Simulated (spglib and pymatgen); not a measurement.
**Tm$_{3}$Ge$_{3}$Ru$_{2}$ in Cmcm**

Space group Cmcm (No. 63); a = 4.2145 Å, b = 10.6552 Å, c = 13.7291 Å, α = β = γ = 90.00°

| atom | site | symmetry | x | y | z |
|---|---|---|---|---|---|
| Tm | 8f | m.. | 0.0000 | 0.0785 | 0.6127 |
| Tm | 4c | m2m | 0.0000 | 0.6480 | 0.2500 |
| Ge | 8f | m.. | 0.0000 | 0.6152 | 0.0407 |
| Ge | 4c | m2m | 0.0000 | 0.3381 | 0.2500 |
| Ru | 8f | m.. | 0.0000 | 0.2129 | 0.0826 |

Problem. Generate every atomic position in the conventional cell.

Solution. 32 atoms, in fractional coordinates:

```csv
atom,x,y,z
Tm,0.0000,0.0785,0.6127
Tm,0.0000,0.0785,0.8873
Tm,0.0000,0.9215,0.1127
Tm,0.0000,0.9215,0.3873
Tm,0.5000,0.4215,0.1127
Tm,0.5000,0.4215,0.3873
Tm,0.5000,0.5785,0.6127
Tm,0.5000,0.5785,0.8873
Tm,0.0000,0.3520,0.7500
Tm,0.0000,0.6480,0.2500
Tm,0.5000,0.1480,0.2500
Tm,0.5000,0.8520,0.7500
Ge,0.0000,0.3848,0.5407
Ge,0.0000,0.3848,0.9593
Ge,0.0000,0.6152,0.0407
Ge,0.0000,0.6152,0.4593
Ge,0.5000,0.1152,0.0407
Ge,0.5000,0.1152,0.4593
Ge,0.5000,0.8848,0.5407
Ge,0.5000,0.8848,0.9593
Ge,0.0000,0.3381,0.2500
Ge,0.0000,0.6619,0.7500
Ge,0.5000,0.1619,0.7500
Ge,0.5000,0.8381,0.2500
Ru,0.0000,0.2129,0.0826
Ru,0.0000,0.2129,0.4174
Ru,0.0000,0.7871,0.5826
Ru,0.0000,0.7871,0.9174
Ru,0.5000,0.2871,0.5826
Ru,0.5000,0.2871,0.9174
Ru,0.5000,0.7129,0.0826
Ru,0.5000,0.7129,0.4174
```

The structure is the DFT-relaxed one (GGA, GGA+U or r2SCAN) of Materials Project entry mp-1105861. By spglib and pymatgen, symprec 0.01 Å.
